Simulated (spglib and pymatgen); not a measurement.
**LiPd$_{3}$ in Pm-3m**

Space group Pm-3m (No. 221); a = 3.850 Å, b = 3.850 Å, c = 3.850 Å, α = 90.00°, β = 90.00°, γ = 90.00°

```csv
atom,site,symmetry,x,y,z
Li,1a,m-3m,0.0000,0.0000,0.0000
Pd,3c,4/mm.m,0.0000,0.5000,0.5000
```

Question: What layers does a cut along (211) meet, and what is the surface unit cell?

Answer: Surface mesh 5.445 Å × 6.668 Å, angle 90.0°, area 36.31 Å². The stacking repeats (up to a lateral shift) every 1.572 Å. Layers (atoms within 0.1 Å grouped), per mesh:

| layer | height (Å) | atoms | gap to next (Å) |
|---|---|---|---|
| 1 | 0.00 | Pd2 | 0.79 |
| 2 | 0.79 | Li Pd | 0.79 |

Coordinates from mp-861936 of the Materials Project (computed, not measured). Worked out with spglib and pymatgen to 0.01 Å.
